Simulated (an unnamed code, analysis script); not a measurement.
## InNi2SbO6: anisotropy, cost against accuracy

Aim: the energy of InNi2SbO6 against the direction of its moments, and how it hangs on mesh and method.

Method: PBE with U = 6 eV on Ni d, PAW set soft_2, in the unnamed code.

The experiments to compare with:

For Ni2InSbO6, trigonal corundum-related Ni3TeO6 type (solid state reaction powder, 1.7 K), “Spin and Dipole Ordering in Ni2InSbO6 and Ni2ScSbO6 with corundum-related structure” (2013, arxiv:1304.0474) gives, by neutron powder diffraction: moment (ordered Ni moment, helical model, equal on both Ni sites) 1.89 ± 0.05 μB [refined within an incommensurate spiral model; moment direction in the basal plane not …].

Most raw output is cut from this account.

In doubt: warnings of the run leave room for a lower electronic state (step 2), so energies may not be the lowest and differences between runs may mislead.

### 1. The starting structure

Symmetry: R3, No. 146, trigonal system. The conventional cell has a = 5.286 Å, b = 5.286 Å, c = 14.240 Å, α = 90.00°, β = 90.00°, γ = 120.00°. Nearest to In lie 6 O at 2.13 to 2.29 Å. Ni has 6 O at 2.05 to 2.15 Å nearest. Ni has 6 O at 2.08 to 2.16 Å nearest. Nearest to Sb lie 6 O at 2.00 to 2.06 Å. Nearest to O lie 1 Sb at 2.00 Å and 2 Ni at 2.08 to 2.15 Å and 1 In at 2.29 Å. O has 2 Ni at 2.05 to 2.16 Å and 1 Sb at 2.06 Å and 1 In at 2.13 Å nearest. Farther neighbours and most contacts between anions are not listed.

The cell comes from the Materials Project, a database of computed structures, and the real compound, where it exists, may take another one.

The cell of this run holds 10 atoms, 2 of them with a starting moment; values «a cell» refer to the cell of the run in question.

### 2. Collinear start 1: ferro ++

The order that a run ends on hangs on its start, so several orders are typed and the lowest is carried on. The program's own search can turn an unstable start over.

Contents of input.yaml:

```yaml
crystal:
  lattice:
    - [2.6431540372, 1.5260256949, 4.7466677741]
    - [-2.6431540372, 1.5260256949, 4.7466677741]
    - [0.0, -3.0520513898, 4.7466677741]
  atoms:
    - { symbol: In, position: [0.205683, 0.205683, 0.205683] }
    - { symbol: Ni, position: [0.998368, 0.998368, 0.998368], spin: 2.0 }
    - { symbol: Ni, position: [0.49317433, 0.49317433, 0.49317433], spin: 2.0 }
    - { symbol: Sb, position: [0.695951, 0.695951, 0.695951] }
    - { symbol: O, position: [0.786458, 0.083862, 0.412867] }
    - { symbol: O, position: [0.083862, 0.412867, 0.786458] }
    - { symbol: O, position: [0.412867, 0.786458, 0.083862] }
    - { symbol: O, position: [0.30214, 0.88285, 0.615045] }
    - { symbol: O, position: [0.88285, 0.615045, 0.30214] }
    - { symbol: O, position: [0.615045, 0.30214, 0.88285] }
magnetization:
  spin_polarized: true
kpoints:
  mp_grid: { grid: [6, 6, 6] }
hamiltonian:
  xc: pbe
  hubbard: { sites: [{ species: Ni, l: d, u_eff: 6.0 }] }
scf:
  occupations: { method: fermi_dirac, width: 0.05 }
  max_iter: 120
  convergence: { dr2_threshold: 1.0e-08 }
output:
  write_density: true
  write_potential: true
  elf: true
  volumetric_format: npy
```

Started as:

```
dft run input.yaml --threads 1 --pin off --max-ram 2048MiB --backend cpu --events-out ev --progress --plain --runs-dir out
```

Wall time 5 min (1 thread of Arm Neoverse V1, shared host); peak memory 1.4 GiB.

It ends ferromagnetic, with 1.71 μB on the largest site.

### 3. Collinear start 2: antiferro +-

A self-consistent run from these starting moments shows which magnetic state they lead to.

input.yaml: that of step 2 with these lines changed.

```diff
@@ -8,3 +8,3 @@
     - { symbol: Ni, position: [0.998368, 0.998368, 0.998368], spin: 2.0 }
-    - { symbol: Ni, position: [0.49317433, 0.49317433, 0.49317433], spin: 2.0 }
+    - { symbol: Ni, position: [0.49317433, 0.49317433, 0.49317433], spin: -2.0 }
     - { symbol: Sb, position: [0.695951, 0.695951, 0.695951] }
@@ -27,6 +27 @@
   convergence: { dr2_threshold: 1.0e-08 }
-output:
-  write_density: true
-  write_potential: true
-  elf: true
-  volumetric_format: npy
```

Run time: 4.9 min. Hardware: 1 thread; peak memory 1.4 GiB.

It ends in a compensated ferrimagnetic state, with 1.70 μB on the largest site.

### 4. Which start is lowest

| typed order | atoms | final state | energy (meV/atom) | largest moment (μB) |
| --- | --- | --- | --- | --- |
| ferro ++ | 10 | ferromagnetic | 4.38 | 1.71 |
| antiferro +- | 10 | in a compensated ferrimagnetic state | 0.00 | 1.70 |

The session goes on from the lowest state with moments found, typed antiferro +-.

Spin moment in the atom's sphere by atom:

```
atom  spin moment in the atom's sphere (μB)
 In1                                   0.00
 Ni2                                   1.69
 Ni3                                  -1.70
 Sb4                                   0.00
  O5                                   0.01
  O6                                   0.01
  O7                                   0.01
  O8                                   0.00
  O9                                   0.00
 O10                                   0.00
```

Tables count atoms from 1; parts of the log count from 0.

The folder named start holds the saved collinear state.

### 5. Moments along [001], mesh 5×5×5

Spin–orbit coupling ties the moments to the lattice. One self-consistent run is made for each direction, alike in all else, and the energies are subtracted.

input.yaml: that of step 3 with these lines changed.

```diff
@@ -7,4 +7,4 @@
     - { symbol: In, position: [0.205683, 0.205683, 0.205683] }
-    - { symbol: Ni, position: [0.998368, 0.998368, 0.998368], spin: 2.0 }
-    - { symbol: Ni, position: [0.49317433, 0.49317433, 0.49317433], spin: -2.0 }
+    - { symbol: Ni, position: [0.998368, 0.998368, 0.998368], spin: 1.69, spin_axis: [0.0, 0.0, -1.0] }
+    - { symbol: Ni, position: [0.49317433, 0.49317433, 0.49317433], spin: 1.7, spin_axis: [0.0, 0.0, 1.0] }
     - { symbol: Sb, position: [0.695951, 0.695951, 0.695951] }
@@ -16,6 +16,4 @@
     - { symbol: O, position: [0.615045, 0.30214, 0.88285] }
-magnetization:
-  spin_polarized: true
 kpoints:
-  mp_grid: { grid: [6, 6, 6] }
+  mp_grid: { grid: [5, 5, 5] }
 hamiltonian:
@@ -27 +25,18 @@
   convergence: { dr2_threshold: 1.0e-08 }
+basis:
+  ecutwfc: 420.0
+magnetization:
+  noncollinear: true
+  spin_orbit: true
+output:
+  hubbard: { sites: [{ species: Ni, l: d }] }
+  write_density: true
+  write_potential: true
+  elf: true
+  volumetric_format: npy
+checkpoint:
+  read: start
+  write: ck
+  compress: false
+  write_wavefunctions: false
+  write_every: 100000
```

It took 9.2 min on 1 thread; peak memory 1.8 GiB.

It ends antiferromagnetic, with 1.69 μB on the largest site. The orbital moment of Ni no. 2 has a size of 0.16 μB.

Orbital moment of the d or f shell by atom:

```csv
atom,x (μB),y (μB),z (μB),size
Ni2,0.000,0.000,-0.157,0.157
Ni3,0.000,0.000,0.159,0.159
```

### 6. Moments along [100], mesh 5×5×5

input.yaml, the sections that differ from step 5:

```yaml
crystal:
  lattice:
    - [2.6431540372, 1.5260256949, 4.7466677741]
    - [-2.6431540372, 1.5260256949, 4.7466677741]
    - [0.0, -3.0520513898, 4.7466677741]
  atoms:
    - { symbol: In, position: [0.205683, 0.205683, 0.205683] }
    - { symbol: Ni, position: [0.998368, 0.998368, 0.998368], spin: 1.69, spin_axis: [-0.5, 0.866025, 0.0] }
    - { symbol: Ni, position: [0.49317433, 0.49317433, 0.49317433], spin: 1.7, spin_axis: [0.5, -0.866025, 0.0] }
    - { symbol: Sb, position: [0.695951, 0.695951, 0.695951] }
    - { symbol: O, position: [0.786458, 0.083862, 0.412867] }
    - { symbol: O, position: [0.083862, 0.412867, 0.786458] }
    - { symbol: O, position: [0.412867, 0.786458, 0.083862] }
    - { symbol: O, position: [0.30214, 0.88285, 0.615045] }
    - { symbol: O, position: [0.88285, 0.615045, 0.30214] }
    - { symbol: O, position: [0.615045, 0.30214, 0.88285] }
output:
  hubbard: { sites: [{ species: Ni, l: d }] }
# kpoints, hamiltonian, scf, basis, magnetization, checkpoint: as in step 5
```

Started as:

```
dft run input.yaml --threads 2 --pin off --max-ram 4096MiB --backend cpu --events-out ev --progress --plain --runs-dir out
```

The job ended after 27 min (2 threads; peak memory 3.7 GiB; 53 min of CPU time).

It ends canted antiferromagnetic, with 1.69 μB on the largest site. The orbital moment of Ni no. 2 has a size of 0.15 μB.

### 7. Moments along [120], mesh 5×5×5

input.yaml: that of step 6 with these lines changed.

```diff
@@ -7,4 +7,4 @@
     - { symbol: In, position: [0.205683, 0.205683, 0.205683] }
-    - { symbol: Ni, position: [0.998368, 0.998368, 0.998368], spin: 1.69, spin_axis: [-0.5, 0.866025, 0.0] }
-    - { symbol: Ni, position: [0.49317433, 0.49317433, 0.49317433], spin: 1.7, spin_axis: [0.5, -0.866025, 0.0] }
+    - { symbol: Ni, position: [0.998368, 0.998368, 0.998368], spin: 1.69, spin_axis: [0.866025, 0.5, 0.0] }
+    - { symbol: Ni, position: [0.49317433, 0.49317433, 0.49317433], spin: 1.7, spin_axis: [-0.866025, -0.5, 0.0] }
     - { symbol: Sb, position: [0.695951, 0.695951, 0.695951] }
```

Wall time 26 min (2 threads); peak memory 3.7 GiB; 53 min of CPU time.

It ends canted antiferromagnetic, with 1.69 μB on the largest site. The orbital moment of Ni no. 2 has a size of 0.15 μB.

### 8. Moments along [001], mesh 6×6×6

The anisotropy is a small difference of large sums over k, so the mesh is changed to 6×6×6.

input.yaml, the sections that differ from step 7:

```yaml
crystal:
  lattice:
    - [2.6431540372, 1.5260256949, 4.7466677741]
    - [-2.6431540372, 1.5260256949, 4.7466677741]
    - [0.0, -3.0520513898, 4.7466677741]
  atoms:
    - { symbol: In, position: [0.205683, 0.205683, 0.205683] }
    - { symbol: Ni, position: [0.998368, 0.998368, 0.998368], spin: 1.69, spin_axis: [0.0, 0.0, -1.0] }
    - { symbol: Ni, position: [0.49317433, 0.49317433, 0.49317433], spin: 1.7, spin_axis: [0.0, 0.0, 1.0] }
    - { symbol: Sb, position: [0.695951, 0.695951, 0.695951] }
    - { symbol: O, position: [0.786458, 0.083862, 0.412867] }
    - { symbol: O, position: [0.083862, 0.412867, 0.786458] }
    - { symbol: O, position: [0.412867, 0.786458, 0.083862] }
    - { symbol: O, position: [0.30214, 0.88285, 0.615045] }
    - { symbol: O, position: [0.88285, 0.615045, 0.30214] }
    - { symbol: O, position: [0.615045, 0.30214, 0.88285] }
kpoints:
  mp_grid: { grid: [6, 6, 6] }
# hamiltonian, scf, basis, magnetization, output, checkpoint: as in step 7
```

Started as:

```
dft run input.yaml --threads 1 --pin off --max-ram 2048MiB --backend cpu --events-out ev --progress --plain --runs-dir out
```

It took 20 min on 1 thread; peak memory 2 GiB.

It ends antiferromagnetic, with 1.69 μB on the largest site. The orbital moment of Ni no. 2 has a size of 0.16 μB.

### 9. Moments along [100], mesh 6×6×6

input.yaml: that of step 8 with these lines changed.

```diff
@@ -7,4 +7,4 @@
     - { symbol: In, position: [0.205683, 0.205683, 0.205683] }
-    - { symbol: Ni, position: [0.998368, 0.998368, 0.998368], spin: 1.69, spin_axis: [0.0, 0.0, -1.0] }
-    - { symbol: Ni, position: [0.49317433, 0.49317433, 0.49317433], spin: 1.7, spin_axis: [0.0, 0.0, 1.0] }
+    - { symbol: Ni, position: [0.998368, 0.998368, 0.998368], spin: 1.69, spin_axis: [-0.5, 0.866025, 0.0] }
+    - { symbol: Ni, position: [0.49317433, 0.49317433, 0.49317433], spin: 1.7, spin_axis: [0.5, -0.866025, 0.0] }
     - { symbol: Sb, position: [0.695951, 0.695951, 0.695951] }
```

Started as:

```
dft run input.yaml --threads 4 --pin off --max-ram 8192MiB --backend cpu --events-out ev --progress --plain --runs-dir out
```

Elapsed: 24 min, on 4 threads; peak memory 6.7 GiB.

The run was cut off at the time left to it in the session, and no result is taken from it.

### 10. Side runs that gave no result

| changed | outcome |
| --- | --- |
| none (memory cap of the command) | refused or stopped by the program |

### 11. Analysis

Directions (Cartesian, up to a sign that does not matter): [001] = (0, 0, -1); [100] = (-0.5, 0.866, 0); [120] = (0.866, 0.5, 0).

Energies by direction:

```csv
method,basis,mesh,smearing (eV),E [001] (meV/cell),E [100] (meV/cell),E [120] (meV/cell),cost of the runs that converged (core minutes)
self-consistent,PAW,5x5x5,0.05,0,-0.0824,-0.0824,115.3
```

Atoms are numbered from 1 in the order of the input (the log counts from 0); those that repeat these sizes, with either sign, are left out. Spin and orbital moments of the d and f shells:

```csv
method,basis,mesh,direction,atom,shell spin along it (μB),orbital moment along it (μB)
self-consistent,PAW,5x5x5,[001],Ni no. 2,1.711,0.1568
self-consistent,PAW,5x5x5,[001],Ni no. 3,-1.72,-0.1589
self-consistent,PAW,5x5x5,[100],Ni no. 2,1.71,0.1505
self-consistent,PAW,5x5x5,[100],Ni no. 3,-1.718,-0.1596
self-consistent,PAW,5x5x5,[120],Ni no. 2,1.71,0.1504
self-consistent,PAW,5x5x5,[120],Ni no. 3,-1.718,-0.1595
```

### 12. Summary of results

| Property | Result |
| --- | --- |
| easy direction among those tried, spin–orbit part | not resolved |
| hardest less easiest direction, mesh 5x5x5 | 0.0824 meV a cell of 10 atoms |
| orbital moment of Ni no. 3 along its axis, moments [100] | -0.160 μB |

What this shows: The easy direction is not settled; the one level with all directions favours [100] and [120], by 0.0824 meV a cell against the hardest one tried, on the mesh 5x5x5. With moments [120] the sublattices cant to a net spin moment of 0.158 μB a cell: weak ferromagnetism by spin–orbit coupling. On Ni no. 3 the orbital moment's part along the typed axis, for moments [100], is parallel to the spin, 9.3 % of it. The computed spin is that inside the atom's sphere, and the spin state or order of the run can differ from the sample's. The measured moment belongs to a modulated order, which these cells can't hold. Under a U each direction can settle in its own orbital filling, and a small difference of fillings would enter these energies unseen. Only a few collinear orders of small cells were compared at the start, and the real order can be another. Magnetic dipole terms are not in these energies. Point dipoles of the size of the site spins add -0.0032 meV for «[100]» and -0.0032 meV for «[120]» against «[001]», which leaves the lowest direction as it is.

Comparison with the measured values:

```
        quantity  measured  spin moment (collinear run)  spin plus orbital moment (spin–orbit run)
moment (Ni) (μB)      1.89               1.70 (-10.2 %)                              1.85 (-2.2 %)
```

Measured values from arxiv:1304.0474 (2013).

Verdict: For the moment, of the levels listed nearest comes spin plus orbital moment (spin–orbit run) (-2.2 %) and farthest spin moment (collinear run) (-10.2 %). No cell relaxation is part of this session.

[Logs and program files are shortened in this print: banners, set-up blocks, solver, clock and traceback lines can be left out without a mark of their own.]

[Logs are printed without paths, hosts, clocks, repeated set-up lines and the standing remarks that a program may print on its own settings, such as how far it seeks lower states.]

[Hosts, paths, dates, database ids (printed as entryN), source tags and the programs' standing remarks are cut or masked in the printed files.]
